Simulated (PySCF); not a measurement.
A structure optimised at PBE-D3(BJ)/def2-SVP, used in a PySCF frequency run:

```xyz
10

B      0.4029     0.4720    -0.6086
As    -0.1879    -0.0402     1.2817
H     -1.6007    -0.4896     0.8806
H     -0.6247     1.3902     1.6327
H      1.1566     1.4220    -0.7829
O      0.0478    -0.3196    -1.6431
C      0.5039    -0.1037    -2.9742
H      1.0557    -1.0025    -3.3175
H     -0.3732     0.0421    -3.6372
H      1.1684     0.7842    -3.0400
```
Charge 0, spin multiplicity 1.

Q: Write its SMILES and formula.

A: COB[AsH2], CH₆AsBO

Q: What are its rotational constants (standard atomic weights)?

A: 30.429, 1.5645, 1.5219 GHz
